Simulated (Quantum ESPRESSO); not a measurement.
Input and output of a self-consistent single point for PdIn (P1, 2 atoms in the cell) (Quantum ESPRESSO).

Computed with PBE, PSlibrary PAW (PBE) pseudopotentials (plane waves; Quantum ESPRESSO 7.5).

The change in words: atoms moved at random. Reference geometry:
```yaml
crystal:
  lattice:
    - [3.28152, 0.00000, 0.00000]
    - [0.00000, 3.28152, 0.00000]
    - [0.00000, 0.00000, 3.28152]
  atoms:
    - { symbol: In, position: [0.50000, 0.50000, 0.50000] }
    - { symbol: Pd, position: [0.00000, 0.00000, 0.00000] }
```

Reference input (self-consistent single point, DFT, PBE, plane waves, PSlibrary PAW (PBE) pseudopotentials): ecutwfc = 50 Ry; ecutrho = 600 Ry; occupations = smearing; smearing = fermi-dirac; degauss = 0.0099958 Ry; potentials = {In: In.pbe-dn-kjpaw_psl.1.0.0.UPF, Pd: Pd.pbe-n-kjpaw_psl.1.0.0.UPF}; K_POINTS = automatic 13 13 13 0 0 0; conv_thr = 1e-10 Ry; mixing_beta = 0.7. This run's input differs from it in these lines:

```diff
@@ -29,4 +29,4 @@
 ATOMIC_POSITIONS {angstrom}
-In    1.64076250    1.64076250    1.64076250
-Pd    0.00000000    0.00000000    0.00000000
+In    1.65067927    1.60869872    1.63538080
+Pd   -0.00991677    0.03206378    0.00538170
 K_POINTS {automatic}
```

Output (repeated stretches shortened):

```
     Self-consistent Calculation

     iteration #  1     ecut=    50.00 Ry     beta= 0.70

     Threshold (ethr) on eigenvalues was too large:
     Diagonalizing with lowered threshold

     total energy              =    -741.90182308 Ry
     estimated scf accuracy    <       0.03897158 Ry

     iteration #  2     ecut=    50.00 Ry     beta= 0.70

     total energy              =    -741.90682323 Ry
     estimated scf accuracy    <       0.01803635 Ry

     iteration #  3     ecut=    50.00 Ry     beta= 0.70

     total energy              =    -741.91100826 Ry
     estimated scf accuracy    <       0.00955908 Ry

   [... 4 blocks of this kind left out ...]

     iteration #  8     ecut=    50.00 Ry     beta= 0.70

     total energy              =    -741.91293663 Ry
     estimated scf accuracy    <          7.3E-10 Ry

     iteration #  9     ecut=    50.00 Ry     beta= 0.70
     End of self-consistent calculation

     Number of k-points >= 100: set verbosity='high' to print the bands.

     the Fermi energy is    14.4159 ev

!    total energy              =    -741.91293663 Ry
     estimated scf accuracy    <          2.2E-11 Ry
     smearing contrib. (-TS)   =      -0.00323243 Ry
     internal energy E=F+TS    =    -741.90970421 Ry

     convergence has been achieved in   9 iterations

     Forces acting on atoms (cartesian axes, Ry/au):

     atom    1 type  1   force =    -0.00323173    0.01026108    0.00175457
     atom    2 type  2   force =     0.00323173   -0.01026108   -0.00175457

     Total force =     0.015415     Total SCF correction =     0.000002

          total   stress  (Ry/bohr**3)                   (kbar)     P=       19.31
   0.00013447  -0.00000857  -0.00000146           19.78       -1.26       -0.21
  -0.00000857   0.00012409   0.00000465           -1.26       18.25        0.68
  -0.00000146   0.00000465   0.00013526           -0.21        0.68       19.90

   JOB DONE.
```

The run converged in 9 iterations. Against the reference run the free energy goes up by 4.8 meV/atom, the pressure goes from 1.71 to 1.93 GPa and the largest force goes from 0.000 to 0.280 eV/Å.

The starting cell has typed, rounded lattice constants, without a prior relaxation at this level. Its lattice was rescaled by a random factor within 2.5 % of one. For this run, on top of that: atoms moved at random. Spin polarisation is off.

Cost on one core of a shared machine: roughly 5 min.
